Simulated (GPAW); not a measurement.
**Al2Te2 monolayer: work function by functional and basis**

Wanted: work functions and dipole of Al2Te2 monolayer, with the cost of each level. Where a layer proves gapped, the work function hangs on where the smearing puts the Fermi level, and the band edges take its place.

Calculated with GPAW 26.7.0; GPAW, PAW setups; layer in a repeated cell with vacuum, relaxation of atoms and in-plane cell, in the first sound run; inputs show where later runs differ.

## (1) The starting structure

The cell holds 4 atoms: 2 Te and 2 Al. Cell: a = 4.087 Å, b = 4.087 Å, c = 22.697 Å, α = 90.0°, β = 90.0°, γ = 120.0°. Vacuum lies along c.

## (2) Relaxation

Forces are removed first; all later runs use this geometry.

run.py reads:

```python
import json
import numpy as np
from ase import Atoms
from ase.filters import FrechetCellFilter
from ase.optimize import BFGS
from gpaw import GPAW, PW

slab = Atoms(
    ['Te', 'Al', 'Al', 'Te'],
    positions=[
        [-0.00000, 2.35975, 9.00000],
        [0.00000, 0.00000, 10.13842],
        [0.00000, 0.00000, 12.55842],
        [-0.00000, 2.35975, 13.69684]],
    cell=[[4.0872, 0.0, 0.0], [-2.0436, 3.53962, 0.0], [0.0, 0.0, 22.6968]],
    pbc=[True, True, True])

slab.calc = GPAW(mode=PW(600), xc='PBE', kpts={'size': (9, 9, 1), 'gamma': True},
                 occupations={'name': 'fermi-dirac', 'width': 0.05}, nbands='200%',
                 convergence={'density': 1e-05}, maxiter=200,
                 symmetry={'tolerance': 1e-3}, txt='slab.txt')
result = {}
# The in-plane cell is free; stress needs a cell that repeats along all three vectors
path = []
opt = BFGS(FrechetCellFilter(slab, mask=[1, 1, 0, 0, 0, 1]), maxstep=0.2)
opt.attach(lambda: path.append((slab.get_potential_energy(), slab.positions.tolist(), slab.get_forces().tolist())))
result['relaxed'] = bool(opt.run(fmax=0.02, steps=45))
result['path'] = path
result['cell'] = slab.cell.tolist()
print('in-plane lattice', slab.cell.cellpar().round(4)[[0, 1, 5]])
energy = slab.get_potential_energy()
fermi = slab.calc.get_fermi_level()
v = slab.calc.get_electrostatic_potential().mean((0, 1)) - fermi
n = slab.calc.get_pseudo_density().mean((0, 1))
L = slab.cell[2, 2]
z = np.arange(len(v)) * L / len(v)
low, high = slab.positions[:, 2].min(), slab.positions[:, 2].max()
below, above = np.interp([low - 6.8, high + 6.8], z, v)
slopes = [np.interp(x, z, np.gradient(v, z)) for x in (low - 6.8, high + 6.8)]
eps = np.array([[slab.calc.get_eigenvalues(k, s) for k in range(len(slab.calc.get_ibz_k_points()))]
                for s in range(slab.calc.get_number_of_spins())]) - fermi
top, bottom = eps[eps < 0].max(), eps[eps > 0].min()
dipole = slab.get_dipole_moment()[2]
print(f'energy {energy:.4f} eV, Fermi level {fermi:.4f} eV, dipole {dipole:.5f} e A')
print(f'potential 6.8 A off the faces, from the Fermi level: lower {below:.4f} eV, upper {above:.4f} eV')
print(f'slope of the potential there: lower {slopes[0]:.5f}, upper {slopes[1]:.5f} eV/A')
print(f'nearest levels on the mesh: {top:.4f} and {bottom:.4f} eV')
print('magnetic moment', round(slab.get_magnetic_moment(), 3))
result.update(energy=energy, fermi=fermi, dipole=dipole, below=below, above=above, slopes=slopes, edges=[top, bottom],
              z=z.tolist(), v=v.tolist(), n=n.tolist(), positions=slab.positions.tolist(),
              forces=slab.get_forces(apply_constraint=False).tolist(), moments=slab.get_magnetic_moments().tolist())
json.dump(result, open('result.json', 'w'))
```

Launch:

```bash
> OMP_NUM_THREADS=1 OPENBLAS_NUM_THREADS=1 python run.py
```

The program printed:

```text
Step          Energy          fmax
BFGS:    0      -15.143989        1.027081
BFGS:    1      -15.186725        0.909627
BFGS:    2      -15.353458        0.443228
BFGS:    3      -15.363539        0.342590
BFGS:    4      -15.372531        0.245393
BFGS:    5      -15.377057        0.208535
BFGS:    6      -15.380263        0.154467
BFGS:    7      -15.383838        0.223638
BFGS:    8      -15.388879        0.230149
BFGS:    9      -15.392560        0.132103
BFGS:   10      -15.393630        0.029640
BFGS:   11      -15.393740        0.003441
in-plane lattice [  4.1125   4.1125 120.    ]
energy -15.3937 eV, Fermi level -1.0911 eV, dipole -0.00018 e A
potential 6.8 A off the faces, from the Fermi level: lower 4.4216 eV, upper 4.4206 eV
slope of the potential there: lower 0.00032, upper 0.00020 eV/A
nearest levels on the mesh: -0.9487 and 0.9215 eV
magnetic moment 0.0
```

The job ended after 9.8 min (1 thread of Arm Neoverse V1, shared host; peak memory 0.41 GiB).

Numbers from this step:

| Quantity | Value |
| --- | --- |
| dipole along the normal | -1.76e-4 e·Å |
| levels nearest the Fermi level on the mesh | -0.9487, 0.9215 eV from the Fermi level |

Table of electrostatic potential energy of an electron (without an applied field's), less the Fermi level, planar mean by z:

| z (Å) | electrostatic potential energy of an electron (without an applied field's), less the Fermi level, planar mean (eV) |
| --- | --- |
| 0 | 4.42 |
| 1 | 4.42 |
| 2 | 4.42 |
| 3 | 4.42 |
| 4 | 4.42 |
| 5 | 4.42 |
| 6 | 4.40 |
| 7 | 4.06 |
| 8 | -1.02 |
| 9 | -13.8 |
| 10 | -7.42 |
| 11 | 1.37 |
| 12 | -0.912 |
| 13 | -6.80 |
| 14 | -14.8 |
| 15 | 1.97 |
| 16 | 4.26 |
| 17 | 4.41 |
| 18 | 4.42 |
| 19 | 4.42 |
| 20 | 4.42 |
| 21 | 4.42 |
| 22 | 4.42 |

The pseudo valence density, planar mean oscillates, so the rows of the table below give means over windows of 1.18 Å about each position, cut where the curve ends. Its maxima inside the range that stand out by 2 % of the span (Å: e/Å³): 8.2: 0.229, 9.4: 0.295, 13.3: 0.295, 14.5: 0.229. Its minima: 8.7: 0.101, 11.4: 0.0810, 14.0: 0.101.

The pseudo valence density, planar mean by z; means over each step:

z (Å), pseudo valence density, planar mean (e/Å³) and a bar:
```
     4.13      0.000 
     5.31      0.000 
     6.49      0.006 #
     7.67      0.105 ###############
     8.85      0.199 ############################
    10.03      0.157 ######################
    11.21      0.085 ############
    12.39      0.118 #################
    13.57      0.212 ##############################
    14.75      0.146 #####################
    15.93      0.012 ##
    17.11      0.000 
    18.29      0.000
```

The relaxation lowered the energy of the cell by 0.250 eV (energies extrapolated to zero smearing; the optimiser's log prints free energies). The largest force left on a free atom is 7.0e-4 eV/Å.

## (3) Plane waves, PBE

With the geometry fixed, the planar mean of the potential gives the vacuum level on each side.

This step: GPAW, PAW setups; slab in vacuum (GPAW 26.7.0).

The cell differs from the one that the last finished run ended in (c 22.697 → 23.138 Å).

Edit run.py of step 2 so:

```diff
@@ -3,4 +3,2 @@
 from ase import Atoms
-from ase.filters import FrechetCellFilter
-from ase.optimize import BFGS
 from gpaw import GPAW, PW
@@ -10,22 +8,15 @@
     positions=[
-        [-0.00000, 2.35975, 9.00000],
-        [0.00000, 0.00000, 10.13842],
-        [0.00000, 0.00000, 12.55842],
-        [-0.00000, 2.35975, 13.69684]],
-    cell=[[4.0872, 0.0, 0.0], [-2.0436, 3.53962, 0.0], [0.0, 0.0, 22.6968]],
-    pbc=[True, True, True])
+        [0.00000, 2.37437, 9.00000],
+        [0.00000, -0.00000, 10.28160],
+        [-0.00000, -0.00000, 12.85654],
+        [0.00000, 2.37437, 14.13814]],
+    cell=[[4.11253, 0.0, 0.0], [-2.05626, 3.56155, 0.0], [0.0, 0.0, 23.1381]],
+    pbc=[True, True, False])
 
-slab.calc = GPAW(mode=PW(600), xc='PBE', kpts={'size': (9, 9, 1), 'gamma': True},
+slab.calc = GPAW(mode=PW(400), xc='PBE', kpts={'size': (9, 9, 1), 'gamma': True},
                  occupations={'name': 'fermi-dirac', 'width': 0.05}, nbands='200%',
                  convergence={'density': 1e-05}, maxiter=200,
+                 poissonsolver={'dipolelayer': 'xy'},
                  symmetry={'tolerance': 1e-3}, txt='slab.txt')
 result = {}
-# The in-plane cell is free; stress needs a cell that repeats along all three vectors
-path = []
-opt = BFGS(FrechetCellFilter(slab, mask=[1, 1, 0, 0, 0, 1]), maxstep=0.2)
-opt.attach(lambda: path.append((slab.get_potential_energy(), slab.positions.tolist(), slab.get_forces().tolist())))
-result['relaxed'] = bool(opt.run(fmax=0.02, steps=45))
-result['path'] = path
-result['cell'] = slab.cell.tolist()
-print('in-plane lattice', slab.cell.cellpar().round(4)[[0, 1, 5]])
 energy = slab.get_potential_energy()
```

The program printed:

```text
energy -15.3708 eV, Fermi level -1.1543 eV, dipole -0.00019 e A
potential 6.8 A off the faces, from the Fermi level: lower 4.4238 eV, upper 4.4179 eV
slope of the potential there: lower 0.00006, upper -0.00006 eV/A
nearest levels on the mesh: -0.9482 and 0.9216 eV
magnetic moment 0.0
```

Wall time 24 s (1 thread); peak memory 0.22 GiB.

This step gave:

- dipole along the normal: -1.89e-4 e·Å
- levels nearest the Fermi level on the mesh: -0.9482, 0.9216 eV from the Fermi level
- upper work function: 4.418 eV
- lower work function: 4.424 eV
- upper ionisation energy: 5.366 eV

The electrostatic potential energy of an electron (without an applied field's), less the Fermi level, planar mean by z:

z (Å), electrostatic potential energy of an electron (without an applied field's), less the Fermi level, planar mean (eV) and a bar from the least value:
```
      0.0        4.4 ##############################
      0.5        4.4 ##############################
      1.0        4.4 ##############################
      1.5        4.4 ##############################
      2.0        4.4 ##############################
      2.5        4.4 ##############################
      3.0        4.4 ##############################
      3.5        4.4 ##############################
      4.0        4.4 ##############################
      4.5        4.4 ##############################
      5.0        4.4 ##############################
      5.5        4.4 ##############################
      6.0        4.4 ##############################
      6.5        4.4 ##############################
      7.0        4.2 ##############################
      7.5        3.6 #############################
      8.0        1.4 #########################
      8.5       -6.2 ##############
      9.0      -15.4 
      9.5       -9.2 #########
     10.0       -7.0 #############
     10.5       -5.7 ###############
     11.0       -0.2 #######################
     11.5        2.2 ###########################
     12.0        0.9 #########################
     12.5       -4.1 #################
     13.0       -7.4 ############
     13.5       -7.5 ############
     14.0      -14.8 #
     14.5       -9.4 #########
     15.0        0.0 #######################
     15.5        3.3 ############################
     16.0        4.1 ##############################
     16.5        4.3 ##############################
     17.0        4.4 ##############################
     17.5        4.4 ##############################
     18.0        4.4 ##############################
     18.5        4.4 ##############################
     19.0        4.4 ##############################
     19.5        4.4 ##############################
     20.0        4.4 ##############################
     20.5        4.4 ##############################
     21.0        4.4 ##############################
     21.5        4.4 ##############################
     22.0        4.4 ##############################
     22.5        4.4 ##############################
     23.0        4.4 ##############################
```

The pseudo valence density, planar mean oscillates, so the rows of the table below give means over windows of 1.07 Å about each position, cut where the curve ends. Its maxima inside the range that stand out by 2 % of the span (Å: e/Å³): 8.6: 0.225, 9.6: 0.294, 13.5: 0.294, 14.6: 0.225. Its minima: 9.0: 0.101, 11.6: 0.0808, 14.1: 0.101.

The pseudo valence density, planar mean by z; means over each step:

| z (Å) | pseudo valence density, planar mean (e/Å³) |
| --- | --- |
| 4.81 | 2.9e-5 |
| 5.88 | 5.4e-4 |
| 6.95 | 0.0106 |
| 8.02 | 0.128 |
| 9.09 | 0.195 |
| 10.16 | 0.168 |
| 11.23 | 0.0870 |
| 12.30 | 0.0953 |
| 13.37 | 0.228 |
| 14.44 | 0.172 |
| 15.51 | 0.0599 |
| 16.58 | 0.00352 |
| 17.65 | 1.8e-4 |
| 18.72 | 9.7e-6 |

The layer is gapped, so the Fermi level lies somewhere inside the gap, set by smearing and numerics, and these work functions are no property of the material; the band edges below the vacuum level are. The potential is flat to 5.8e-5 eV/Å where it is read, so the vacuum is wide enough.

## (4) OptPBE vdW: xc = "optPBE-vdW"

The same geometry under optPBE-vdW, to see how far the functional moves the levels against the vacuum (the van der Waals functionals take revPBE setups).

Edit run.py of step 3 so:

```diff
@@ -15,3 +15,3 @@
 
-slab.calc = GPAW(mode=PW(400), xc='PBE', kpts={'size': (9, 9, 1), 'gamma': True},
+slab.calc = GPAW(mode=PW(400), xc='optPBE-vdW', kpts={'size': (9, 9, 1), 'gamma': True},
                  occupations={'name': 'fermi-dirac', 'width': 0.05}, nbands='200%',
```

The program printed:

```text
energy -55.8986 eV, Fermi level -1.2662 eV, dipole -0.00019 e A
potential 6.8 A off the faces, from the Fermi level: lower 4.6072 eV, upper 4.6014 eV
slope of the potential there: lower 0.00006, upper -0.00006 eV/A
nearest levels on the mesh: -1.0040 and 0.9726 eV
magnetic moment 0.0
```

Wall time 34 s (1 thread); peak memory 0.44 GiB.

This step gave:

| Item | Value |
| --- | --- |
| dipole along the normal | -1.88e-4 e·Å |
| levels nearest the Fermi level on the mesh | -1.004, 0.9726 eV from the Fermi level |
| upper work function | 4.601 eV |
| lower work function | 4.607 eV |
| upper ionisation energy | 5.605 eV |

Table of electrostatic potential energy of an electron (without an applied field's), less the Fermi level, planar mean by z:

| z (Å) | electrostatic potential energy of an electron (without an applied field's), less the Fermi level, planar mean (eV) |
| --- | --- |
| 0 | 4.60 |
| 1 | 4.61 |
| 2 | 4.61 |
| 3 | 4.61 |
| 4 | 4.61 |
| 5 | 4.61 |
| 6 | 4.59 |
| 7 | 4.38 |
| 8 | 1.42 |
| 9 | -15.4 |
| 10 | -7.04 |
| 11 | -0.226 |
| 12 | 0.831 |
| 13 | -7.39 |
| 14 | -14.8 |
| 15 | 0.0766 |
| 16 | 4.27 |
| 17 | 4.58 |
| 18 | 4.60 |
| 19 | 4.60 |
| 20 | 4.60 |
| 21 | 4.60 |
| 22 | 4.60 |
| 23 | 4.60 |

Table of pseudo valence density, planar mean by z:

| z (Å) | pseudo valence density, planar mean (e/Å³) |
| --- | --- |
| 0.00 | 0 |
| 0.64 | 0 |
| 1.29 | 0 |
| 1.93 | 0 |
| 2.57 | 0 |
| 3.00 | 0 |
| 3.64 | 1.5e-6 |
| 4.28 | 6.8e-6 |
| 4.93 | 3.9e-5 |
| 5.57 | 2.1e-4 |
| 6.21 | 0.00109 |
| 6.86 | 0.00590 |
| 7.50 | 0.0329 |
| 8.14 | 0.153 |
| 8.57 | 0.224 |
| 9.21 | 0.183 |
| 9.86 | 0.245 |
| 10.50 | 0.0990 |
| 11.14 | 0.0865 |
| 11.78 | 0.0824 |
| 12.43 | 0.0983 |
| 13.07 | 0.174 |
| 13.71 | 0.283 |
| 14.35 | 0.152 |
| 14.78 | 0.212 |
| 15.43 | 0.0570 |
| 16.07 | 0.0105 |
| 16.71 | 0.00190 |
| 17.35 | 3.6e-4 |
| 18.00 | 6.9e-5 |
| 18.64 | 1.2e-5 |
| 19.28 | 2.0e-6 |
| 19.92 | 6.4e-7 |
| 20.35 | 3.7e-7 |
| 21.00 | 0 |
| 21.64 | 0 |
| 22.28 | 0 |
| 22.92 | 0 |

Force by atom:

| atom | x (eV/Å) | y (eV/Å) | z (eV/Å) | size |
| --- | --- | --- | --- | --- |
| Te1 | 0.000 | 0.000 | -0.105 | 0.105 |
| Al2 | 0.000 | 0.000 | 0.053 | 0.053 |
| Al3 | 0.000 | 0.000 | -0.053 | 0.053 |
| Te4 | 0.000 | 0.000 | 0.105 | 0.105 |

The highest filled level lies 1.00 eV under the Fermi level, so the ionisation energy from the upper face is 4.601 + 1.00 = 5.605 eV, against 5.366 eV in the base run.

## (5) Self-consistent run: xc = "RPBE"

The same geometry under RPBE, to see how far the functional moves the levels against the vacuum.

Edit run.py of step 4 so:

```diff
@@ -15,3 +15,3 @@
 
-slab.calc = GPAW(mode=PW(400), xc='optPBE-vdW', kpts={'size': (9, 9, 1), 'gamma': True},
+slab.calc = GPAW(mode=PW(400), xc='RPBE', kpts={'size': (9, 9, 1), 'gamma': True},
                  occupations={'name': 'fermi-dirac', 'width': 0.05}, nbands='200%',
```

The program printed:

```text
energy -14.3636 eV, Fermi level -1.0396 eV, dipole -0.00019 e A
potential 6.8 A off the faces, from the Fermi level: lower 4.3125 eV, upper 4.3066 eV
slope of the potential there: lower 0.00006, upper -0.00006 eV/A
nearest levels on the mesh: -0.9784 and 0.9562 eV
magnetic moment 0.0
```

Wall time 25 s (1 thread); peak memory 0.22 GiB.

This step gave:

```
dipole along the normal                    : -1.87e-4 e·Å
levels nearest the Fermi level on the mesh : -0.9784, 0.9562 eV from the Fermi level
upper work function                        : 4.307 eV
lower work function                        : 4.313 eV
upper ionisation energy                    : 5.285 eV
```

Electrostatic potential energy of an electron (without an applied field's), less the Fermi level, planar mean against z:

z (Å), electrostatic potential energy of an electron (without an applied field's), less the Fermi level, planar mean (eV) and a bar from the least value:
```
        0        4.3 ##############################
        1        4.3 ##############################
        2        4.3 ##############################
        3        4.3 ##############################
        4        4.3 ##############################
        5        4.3 ##############################
        6        4.3 ##############################
        7        4.1 ##############################
        8        1.2 #########################
        9      -15.5 
       10       -7.1 #############
       11       -0.3 #######################
       12        0.8 #########################
       13       -7.5 ############
       14      -14.9 #
       15       -0.1 #######################
       16        4.0 ##############################
       17        4.3 ##############################
       18        4.3 ##############################
       19        4.3 ##############################
       20        4.3 ##############################
       21        4.3 ##############################
       22        4.3 ##############################
       23        4.3 ##############################
```

The highest filled level lies 0.978 eV under the Fermi level, so the ionisation energy from the upper face is 4.307 + 0.978 = 5.285 eV, against 5.366 eV in the base run.

## (6) Self-consistent run: xc = "revPBE"

The same geometry under revPBE, to see how far the functional moves the levels against the vacuum.

Edit run.py of step 5 so:

```diff
@@ -15,3 +15,3 @@
 
-slab.calc = GPAW(mode=PW(400), xc='RPBE', kpts={'size': (9, 9, 1), 'gamma': True},
+slab.calc = GPAW(mode=PW(400), xc='revPBE', kpts={'size': (9, 9, 1), 'gamma': True},
                  occupations={'name': 'fermi-dirac', 'width': 0.05}, nbands='200%',
```

The program printed:

```text
energy -14.4789 eV, Fermi level -1.0514 eV, dipole -0.00019 e A
potential 6.8 A off the faces, from the Fermi level: lower 4.3151 eV, upper 4.3092 eV
slope of the potential there: lower 0.00006, upper -0.00006 eV/A
nearest levels on the mesh: -0.9703 and 0.9447 eV
magnetic moment 0.0
```

The job ended after 25 s (1 thread; peak memory 0.22 GiB).

Numbers from this step:

```
dipole along the normal                    : -1.88e-4 e·Å
levels nearest the Fermi level on the mesh : -0.9703, 0.9447 eV from the Fermi level
upper work function                        : 4.309 eV
lower work function                        : 4.315 eV
upper ionisation energy                    : 5.279 eV
```

Table of electrostatic potential energy of an electron (without an applied field's), less the Fermi level, planar mean by z:

z (Å), electrostatic potential energy of an electron (without an applied field's), less the Fermi level, planar mean (eV) and a bar from the least value:
```
        0        4.3 ##############################
        1        4.3 ##############################
        2        4.3 ##############################
        3        4.3 ##############################
        4        4.3 ##############################
        5        4.3 ##############################
        6        4.3 ##############################
        7        4.1 ##############################
        8        1.3 #########################
        9      -15.5 
       10       -7.1 #############
       11       -0.3 #######################
       12        0.8 #########################
       13       -7.5 ############
       14      -14.8 #
       15       -0.1 #######################
       16        4.0 ##############################
       17        4.3 ##############################
       18        4.3 ##############################
       19        4.3 ##############################
       20        4.3 ##############################
       21        4.3 ##############################
       22        4.3 ##############################
       23        4.3 ##############################
```

The highest filled level lies 0.970 eV under the Fermi level, so the ionisation energy from the upper face is 4.309 + 0.970 = 5.279 eV, against 5.366 eV in the base run.

(Continued in part 2 of 2.)

[Logs are printed without paths, hosts, clocks, repeated set-up lines and the standing remarks that a program may print on its own settings, such as how far it seeks lower states.]

[Hosts, paths, dates, database ids (printed as entryN), source tags and the programs' standing remarks are cut or masked in the printed files.]
